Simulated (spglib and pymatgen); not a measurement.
**Gd$_{3}$SbO$_{3}$: one structure**

```cif
data_Gd12O12Sb4
_chemical_formula_sum 'Gd12 Sb4 O12'
_space_group_name_H-M_alt 'C2/m'
_space_group_IT_number 12
_space_group_name_Hall '-C 2y'
_cell_length_a 13.26256
_cell_length_b 3.91227
_cell_length_c 11.86369
_cell_angle_alpha 90.000
_cell_angle_beta 118.495
_cell_angle_gamma 90.000
loop_
_space_group_symop_operation_xyz
  'x, y, z'
  '-x, -y, -z'
  '-x, y, -z'
  'x, -y, z'
  'x+1/2, y+1/2, z'
  '-x+1/2, -y+1/2, -z'
  '-x+1/2, y+1/2, -z'
  'x+1/2, -y+1/2, z'
loop_
_atom_site_label
_atom_site_type_symbol
_atom_site_symmetry_multiplicity
_atom_site_Wyckoff_symbol
_atom_site_fract_x
_atom_site_fract_y
_atom_site_fract_z
_atom_site_occupancy
Gd1 Gd 4 i 0.11927 0.00000 0.44175 1
Gd2 Gd 4 i 0.15712 0.50000 0.20762 1
Gd3 Gd 4 i 0.37166 0.50000 0.10031 1
Sb1 Sb 4 i 0.38055 0.00000 0.31921 1
O1 O 4 i 0.31012 0.00000 0.59020 1
O2 O 4 i 0.16309 0.50000 0.01386 1
O3 O 4 i 0.06378 0.00000 0.19692 1
```

**Question.** Treat the ions as point charges Gd +3, Sb -3, O -2: what are the Madelung potentials and the lattice sum per formula unit?

**Answer.** Ewald energy -225.66 eV per Gd3SbO3 (-21773 kJ/mol). Potentials: Gd (4i at 0.119, 0.000, 0.442) -29.96 V, Gd (4i at 0.157, 0.500, 0.208) -27.27 V, Gd (4i at 0.372, 0.500, 0.100) -25.47 V, Sb (4i) 19.86 V, O (4i at 0.310, 0.000, 0.590) 21.41 V, O (4i at 0.163, 0.500, 0.014) 26.26 V, O (4i at 0.064, 0.000, 0.197) 24.15 V (zero of potential: the cell average). This is the point-charge term alone, without repulsion, polarisation or covalency.

Structure: Materials Project mp-1104777, relaxed with DFT. Worked out with spglib and pymatgen to 0.01 Å.
